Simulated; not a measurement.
# Worked sum: energy of one spin order of RbMnF3 (cubic perovskite, Pm-3m) over another

Subject: the energy of one spin order of RbMnF3 (cubic perovskite, Pm-3m) over another. The value is E(A) − E(B), in meV per atom.

A: RbMnF3 (cubic perovskite, Pm-3m), 10 atoms in the cell; spin state with PBE: moments up on 1 and down on 1 atoms, net moment 0.0 μB a cell.
```yaml
crystal:
  lattice:
    - [0.00000, 4.28749, 4.28749]
    - [4.28749, 0.00000, 4.28749]
    - [4.28749, 4.28749, 0.00000]
  atoms:
    - { symbol: Rb, position: [0.75000, 0.75000, 0.75000] }
    - { symbol: Mn, position: [0.00000, 0.00000, 0.00000] }
    - { symbol: F, position: [0.75000, 0.25000, 0.75000] }
    - { symbol: F, position: [0.25000, 0.75000, 0.75000] }
    - { symbol: F, position: [0.75000, 0.75000, 0.25000] }
    - { symbol: Rb, position: [0.25000, 0.25000, 0.25000] }
    - { symbol: Mn, position: [0.50000, 0.50000, 0.50000] }
    - { symbol: F, position: [0.25000, 0.75000, 0.25000] }
    - { symbol: F, position: [0.75000, 0.25000, 0.25000] }
    - { symbol: F, position: [0.25000, 0.25000, 0.75000] }
```
Directions of the spins, in the order of the atoms (0 for none): 0 + 0 0 0 0 - 0 0 0.

B: RbMnF3 (cubic perovskite, Pm-3m), 5 atoms in the cell; spin state with PBE: net moment 5.0 μB a cell.
```xyz
5
Lattice="4.3012 0.0000 0.0000 0.0000 4.3012 0.0000 0.0000 0.0000 4.3012" Properties=species:S:1:pos:R:3 pbc="T T T"
Rb     0.0000     0.0000     0.0000
Mn     2.1506     2.1506     2.1506
F      2.1506     0.0000     2.1506
F      0.0000     2.1506     2.1506
F      2.1506     2.1506     0.0000
```

The program with PAW potentials; structures come from PBE relaxations, nuclei static, no net charge. The program runs with its default PAW set. A dispersion term (D3(BJ), or D4 for r2SCAN) was computed beside these levels and is taken off wherever the name lacks it. The d electrons get no Hubbard U. No search over spin orders was made beyond those shown.

Total energies of the cells in eV, at zero smearing width. They compare only within one column; the weights balance every element.

```json
[
 {"cell": "A: RbMnF3 (cubic perovskite)", "atoms": "10", "weight": "+1", "PBE": "-19191.52761"},
 {"cell": "B: RbMnF3 (cubic perovskite)", "atoms": "5", "weight": "−2", "PBE": "-9595.69931"}
]
```

PBE: (-19191.52761) − 2 × (-9595.69931) = -0.129 eV; dividing by 10 atoms gives -13 meV/atom.
